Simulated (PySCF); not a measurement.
Gas-phase reaction: 3 CdF2 + 2 CF ⇌ 3 Cd + 2 CF4

Computed with PySCF and rigid-rotor harmonic-oscillator thermochemistry at 1 bar. † marks an energy on the PBE0/def2-TZVP geometry and frequencies. MP2 freezes the core. Open shells (unrestricted): CF (multiplicity 2); the rest are closed-shell singlets. Spin-orbit splitting is ignored; it lowers the true energy and changes the entropy of CF. Cd: scalar-relativistic def2 core potential, no spin-orbit coupling. MP2 isn't extrapolated to the basis-set limit.

BLYP/def2-TZVP† gives ΔH°(298 K) = -838 kJ.

**Question.** What do PBE0/def2-SVP†, MP2/def2-SVP†, PBE/def2-TZVP† give?

**Answer.** PBE0/def2-SVP†: -1051 kJ; MP2/def2-SVP†: -987 kJ; PBE/def2-TZVP†: -912 kJ. For scale, ΔH°(298 K) is -838 kJ at this level, -859 kJ at ωB97M-V/def2-TZVP†, and runs from -1115 to -759 kJ over the 17 levels computed.
